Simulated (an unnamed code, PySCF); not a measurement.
Gas-phase reaction in SMILES: CO[SiH2]OC + H+ -> CO[SiH2][OH+]C
Structures are relaxed separately at B3LYP-D3(BJ)/def2-TZVP in the unnamed code, one conformer each, not searched for the lowest. Frequencies are from the unnamed code or PySCF.
Geometry of the first species:
```
Si
O 1 1.6403
C 2 1.4200 1 124.13
H 3 1.0897 2 108.15 1 -167.88
H 3 1.0933 4 108.86 2 120.72
H 3 1.0947 4 108.70 5 118.18
O 1 1.6403 2 113.34 3 -65.59
C 7 1.4200 1 124.13 2 -65.59
H 8 1.0897 7 108.15 1 -167.88
H 8 1.0933 9 108.86 7 120.72
H 8 1.0947 9 108.70 10 118.18
H 1 1.4775 2 104.41 3 173.99
H 1 1.4775 12 113.73 2 120.65
```

Wanted: proton affinity (0 K, with B3LYP-D3(BJ) harmonic zero-point energies), positive where the reaction releases energy, in kcal/mol. Correlated levels leave the core frozen unless marked. Spin-orbit coupling is left out. No relativistic terms. CBS(X,Y): correlation extrapolated as X^-3; Hartree-Fock from the larger set. The bracket is a focal-point correction in the basis named.

RI-MP2/CBS(cc-pV(T+d)Z,cc-pV(Q+d)Z)+[CCSD(T)-MP2]/cc-pV(T+d)Z (unnamed code) gives 190.1 kcal/mol.

**Question.** Another calculation gave 190.2 kcal/mol. Which level was it?
A) wB97M-V/def2-TZVPD (unnamed code)
B) SVWN5/def2-TZVPD (unnamed code)
C) wB97X-V/def2-TZVPD (unnamed code)

**Answer.** C, wB97X-V/def2-TZVPD (unnamed code). The others give 187.3 (wB97M-V), 181.3 (SVWN5) kcal/mol.
